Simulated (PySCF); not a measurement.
ClO$_{3}$Re (SMILES [O]=[Re](=[O])(=[O])[Cl]), singlet, geometry from GFN2-xTB (such geometries of metal compounds can be far from the true shape) (core potentials on Re); DF-HF/def2-SVPD in PySCF.

Input for PySCF:
```python
from pyscf import gto, scf

mol = gto.Mole()
mol.atom = '''
    Re    0.16812656   -0.01347504   -0.11910118
    O     1.15972568    1.26571270    0.26276853
    O     0.90492451   -1.46700243    0.21226182
    O    -0.32992847    0.06225496   -1.70391054
    Cl   -1.55807447    0.12487682    1.10374294
'''
mol.basis = 'def2-svpd'
mol.ecp = {'Re': 'def2-svpd'}
mol.verbose = 4
mol.build()

mf = scf.RHF(mol)
mf = mf.density_fit(auxbasis='def2-universal-jkfit')
mf.kernel()
```

**Question.** Predict the main parts of the log of this PySCF run.

**Answer.** 
```
PySCF version 2.14.0

[INPUT] verbose = 4
[INPUT] num. atoms = 5
[INPUT] num. electrons = 56
[INPUT] charge = 0
[INPUT] spin (= nelec alpha-beta = 2S) = 0
[INPUT] symmetry False subgroup None
[INPUT] Mole.unit = angstrom
[INPUT] Symbol           X                Y                Z      unit          X                Y                Z       unit  Magmom
[INPUT]  1 Re     0.168126560000  -0.013475040000  -0.119101180000 AA    0.317713152665  -0.025464135118  -0.225068611313 Bohr   0.0
[INPUT]  2 O      1.159725680000   1.265712700000   0.262768530000 AA    2.191563914825   2.391850355384   0.496560555855 Bohr   0.0
[INPUT]  3 O      0.904924510000  -1.467002430000   0.212261820000 AA    1.710059487306  -2.772232816771   0.401116706502 Bohr   0.0
[INPUT]  4 O     -0.329928470000   0.062254960000  -1.703910540000 AA   -0.623474448997   0.117644824296  -3.219924261360 Bohr   0.0
[INPUT]  5 Cl    -1.558074470000   0.124876820000   1.103742940000 AA   -2.944334029977   0.235982989107   2.085771868522 Bohr   0.0

nuclear repulsion = 285.660841253077
number of shells = 51
number of NR pGTOs = 204
number of NR cGTOs = 131
basis = def2-svpd
ecp = {'Re': 'def2-svpd'}

******** <class 'pyscf.df.df_jk.DFRHF'> ********
method = DFRHF
initial guess = minao
damping factor = 0
level_shift factor = 0
DIIS = <class 'pyscf.scf.diis.CDIIS'>
diis_start_cycle = 1
diis_space = 8
diis_damp = 0
SCF conv_tol = 1e-09
SCF conv_tol_grad = None
SCF max_cycles = 50
direct_scf = False
Set gradient conv threshold to 3.16228e-05
Initial guess from minao.
******** <class 'pyscf.df.df.DF'> ********
auxbasis = def2-universal-jkfit
init E= -748.378634483587
  HOMO = -0.672047872527863  LUMO = -0.312608288199645  gap/eV = 9.78085
cycle= 1 E= -760.986410715749  delta_E= -12.6  |g|=  1.4  |ddm|= 8.33
  HOMO = -0.432839306695081  LUMO = -0.08184906429291  gap/eV = 9.55093
cycle= 2 E= -760.714154173636  delta_E= 0.272  |g|=  1.8  |ddm|= 2.43
  HOMO = -0.503094875716649  LUMO = 0.0173491992215809  gap/eV = 14.16200
cycle= 3 E= -761.292800698501  delta_E= -0.579  |g|= 0.181  |ddm|= 1.44
  HOMO = -0.521127535121595  LUMO = -0.00684206274528468  gap/eV = 13.99442
cycle= 4 E= -761.299007170835  delta_E= -0.00621  |g|= 0.0346  |ddm|= 0.222
  HOMO = -0.515988843792436  LUMO = 0.00274146431356554  gap/eV = 14.11537
cycle= 5 E= -761.299480281747  delta_E= -0.000473  |g|= 0.014  |ddm|= 0.048
  HOMO = -0.516050933724565  LUMO = 0.00163387357863498  gap/eV = 14.08692
cycle= 6 E= -761.299632305466  delta_E= -0.000152  |g|= 0.00641  |ddm|= 0.0319
  HOMO = -0.516113683342451  LUMO = 0.0019473351643835  gap/eV = 14.09716
cycle= 7 E= -761.299679671563  delta_E= -4.74e-05  |g|= 0.00377  |ddm|= 0.0168
  HOMO = -0.515714689346244  LUMO = 0.00213344985398769  gap/eV = 14.09137
cycle= 8 E= -761.299698704639  delta_E= -1.9e-05  |g|= 0.00115  |ddm|= 0.0149
  HOMO = -0.515574184498376  LUMO = 0.00218585679904563  gap/eV = 14.08897
cycle= 9 E= -761.299700367998  delta_E= -1.66e-06  |g|= 0.000437  |ddm|= 0.0043
  HOMO = -0.515568344905833  LUMO = 0.00213208850098891  gap/eV = 14.08735
cycle= 10 E= -761.299700629035  delta_E= -2.61e-07  |g|= 0.000185  |ddm|= 0.00147
  HOMO = -0.515534893790387  LUMO = 0.00212757667676981  gap/eV = 14.08631
cycle= 11 E= -761.299700683651  delta_E= -5.46e-08  |g|= 7.34e-05  |ddm|= 0.000749
  HOMO = -0.515526764256871  LUMO = 0.00213400437596184  gap/eV = 14.08627
cycle= 12 E= -761.299700690075  delta_E= -6.42e-09  |g|= 2.31e-05  |ddm|= 0.000295
  HOMO = -0.515526425220577  LUMO = 0.00213373799438548  gap/eV = 14.08625
cycle= 13 E= -761.299700690477  delta_E= -4.02e-10  |g|= 1.11e-05  |ddm|= 5.53e-05
  HOMO = -0.515526901574707  LUMO = 0.00213456916173226  gap/eV = 14.08629
Extra cycle  E= -761.299700690549  delta_E= -7.19e-11  |g|= 1e-05  |ddm|= 1.94e-05
converged SCF energy = -761.299700690549
```
